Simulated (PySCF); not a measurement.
One ligand Y is varied and pulled off as a radical: Cd(F)1–Y. Gas-phase values, no solvent. One relaxed conformer stands for each flexible species; it need not be the lowest. Multiplicities are imposed; where one is given, others were not computed. Strings in code marks are SMILES.

The LUMO from two functionals at the same geometries (BP86-D3(BJ)/def2-SVP), both in PySCF: PBE-D3(BJ)/def2-TZVP and B3LYP-D3(BJ)/def2-TZVP. B3LYP has the VWN-RPA correlation part, as in Gaussian. 

```csv
species,PBE-D3(BJ)/def2-TZVP (eV),B3LYP-D3(BJ)/def2-TZVP (eV)
Y = Cl ([Cd(F)(Cl)]),-3.32,-2.76
Y = F ([Cd(F)2]),-3.42,-2.86
Y = Br,-3.32,-2.78
Y = OH ([Cd(F)(OH)]),-2.90,-2.36
Y = NH2 ([Cd(F)(NH2)]),-2.34,-1.82
Y = CH3,-1.71,-1.21
Y = OCH3 ([Cd(F)(OCH3)]),-2.89,-2.33
Y = N(CH3)2,-2.34,-1.79
```

Over these rows, drawn at random from the members with no instability flagged (it was tested for open shells, ions and some series alone), PBE minus B3LYP-D3(BJ): mean -0.54 eV, from -0.56 eV to -0.50 eV.
